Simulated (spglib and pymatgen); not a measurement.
Space group C2/m (No. 12); a = 19.519 Å, b = 3.776 Å, c = 3.909 Å, α = γ = 90.00°, β = 90.14°

| atom | site | symmetry | x | y | z |
|---|---|---|---|---|---|
| V | 4i | m | 0.1898 | 0.0000 | 0.5883 |
| Mo | 2c | 2/m | 0.5000 | 0.5000 | 0.5000 |
| O | 2d | 2/m | 0.0000 | 0.5000 | 0.5000 |
| O | 2a | 2/m | 0.0000 | 0.0000 | 0.0000 |
| O | 4i | m | 0.1886 | 0.0000 | 0.0062 |
| O | 4i | m | 0.0987 | 0.0000 | 0.5054 |
| O | 4i | m | 0.2908 | 0.0000 | 0.4924 |

**Question.** Do the factor-group analysis of the Γ-point phonons.

**Answer.** Point group 2/m, 11 atoms in the primitive cell, 33 modes. Γ = 8Ag + 4Bg + 7Au + 14Bu. Acoustic: Au + 2Bu. IR active: 6Au + 12Bu. Raman active: 8Ag + 4Bg. Silent: none. (Labels as in phonopy's character tables, standard setting.)

**Question.** Can this crystal be polar, piezoelectric or chiral, and how many independent tensor components has it?

**Answer.** Point group: 2/m
Centre of inversion: yes
Chiral (Sohncke) group: no
Spontaneous polarisation: forbidden
Dielectric tensor: 4 independent; non-zero ε11, ε22, ε33, ε13
Piezoelectric tensor: all zero
Elastic tensor: 13 independent; non-zero C11, C12, C13, C15, C22, C23, C25, C33, C35, C44, C46, C55, C66

(Cartesian frame: b along y, a along x; Voigt indices.)

Structure: Materials Project mp-27877, relaxed with DFT. By spglib and pymatgen, symprec 0.01 Å.
